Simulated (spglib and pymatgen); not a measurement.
The cell below is in an arbitrary setting: basis, origin, orientation and order of atoms are not standard.

```
SrCaB5H2ClO10
1.0
   -0.36085    -6.27227     1.95693
   -9.47743    11.79106    -2.65017
   -5.42399     7.49160    -5.17186
B Ca Cl H O Sr
5 1 1 2 10 1
Direct
  0.62470   0.05220   0.97868
  0.13820   0.29040   0.28888
  0.86230   0.65190   0.53828
  0.15140   0.07340   0.07678
  0.68930   0.19030   0.05278
  0.27290   0.58760   0.56828
  0.69910   0.36580   0.24908
  0.70810   0.72080   0.93748
  0.79860   0.97970   0.70378
  0.56620   0.80150   0.22648
  0.41160   0.23190   0.95248
  0.76900   0.78900   0.95798
  0.61850   0.99320   0.19258
  0.98640   0.10070   0.39968
  0.36280   0.24330   0.55758
  0.04080   0.54950   0.87838
  0.95260   0.17390   0.93538
  0.09650   0.82530   0.34268
  0.76720   0.44590   0.68608
  0.27600   0.69850   0.00538
```

Question: Determine the space group and list the independent atoms.

Answer: Triclinic, point group 1, Pearson symbol aP20; the primitive cell holds 20 atoms. Sites, in one of the equivalent choices of origin:

Space group P1 (No. 1); a = 6.4245 Å, b = 6.5804 Å, c = 6.7296 Å, α = 74.48°, β = 61.57°, γ = 60.88°

```tsv
atom	site	symmetry	x	y	z
Sr	1a	1	0.6755	0.3766	0.2927
Ca	1a	1	0.5646	0.8317	0.7447
B	1a	1	0.2674	0.3898	0.1681
B	1a	1	0.0292	0.3549	0.6197
B	1a	1	0.1673	0.5025	0.8319
B	1a	1	0.6289	0.2766	0.7790
B	1a	1	0.0504	0.9475	0.7390
H	1a	1	0.6978	0.8989	0.2471
H	1a	1	0.9567	0.8336	0.2723
Cl	1a	1	0.3428	0.8645	0.2037
O	1a	1	0.5265	0.3358	0.0167
O	1a	1	0.7660	0.9267	0.3358
O	1a	1	0.2203	0.3868	0.3897
O	1a	1	0.1509	0.1054	0.6981
O	1a	1	0.7785	0.4105	0.6168
O	1a	1	0.9702	0.5160	0.7746
O	1a	1	0.2089	0.7215	0.7732
O	1a	1	0.0777	0.4627	0.0892
O	1a	1	0.4229	0.3135	0.7208
O	1a	1	0.8023	0.0202	0.7568
```

The structure is the DFT-relaxed one (GGA, GGA+U or r2SCAN) of Materials Project entry mp-24705. (spglib and pymatgen; tolerance 0.01 Å.)
